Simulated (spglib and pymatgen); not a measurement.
SnCl$_{2}$ structure problem

An unreduced description of a crystal follows.

```
SnCl2
1.0
   -3.31710     0.60851     2.70711
    5.38442    -3.19751     7.31643
    1.72125    15.51308     5.53045
Cl Sn
16 8
Direct
  0.71088   0.67054   0.65689
  0.15020   0.10259   0.21938
  0.95914   0.32837   0.40678
  0.31400   0.17043   0.55192
  0.20974   0.67054   0.15689
  0.81656   0.17043   0.05192
  0.37841   0.60247   0.48954
  0.06482   0.82826   0.80181
  0.56596   0.82826   0.30181
  0.64544   0.10259   0.71938
  0.46170   0.32837   0.90678
  0.39729   0.89633   0.96916
  0.89879   0.89633   0.46916
  0.87691   0.60247   0.98954
  0.13026   0.39621   0.73932
  0.62550   0.39621   0.23932
  0.27644   0.81111   0.59335
  0.51416   0.18762   0.34345
  0.26154   0.31118   0.11525
  0.77126   0.81111   0.09335
  0.03334   0.18762   0.84345
  0.74236   0.31118   0.61525
  0.00444   0.68769   0.36535
  0.49926   0.68769   0.86535
```

### Question
Reduce this cell to its standard setting and name the space group.

### Answer
Monoclinic, point group 2/m, Pearson symbol mP24; the primitive cell holds 24 atoms. Sites, in one of the equivalent choices of origin:

Space group P2₁/c (No. 14); a = 9.6305 Å, b = 4.3246 Å, c = 15.9844 Å, α = 90.00°, β = 90.05°, γ = 90.00°

```csv
atom,site,symmetry,x,y,z
Sn,4e,1,0.5618,0.2404,0.1141
Sn,4e,1,0.0617,0.7526,0.1360
Cl,4e,1,0.1469,0.2508,0.2602
Cl,4e,1,0.3532,0.2476,0.0100
Cl,4e,1,0.5790,0.2487,0.3226
Cl,4e,1,0.9211,0.2506,0.0725
```

Structure: Materials Project mp-29179, relaxed with DFT. Analysis: spglib and pymatgen, 0.01 Å.
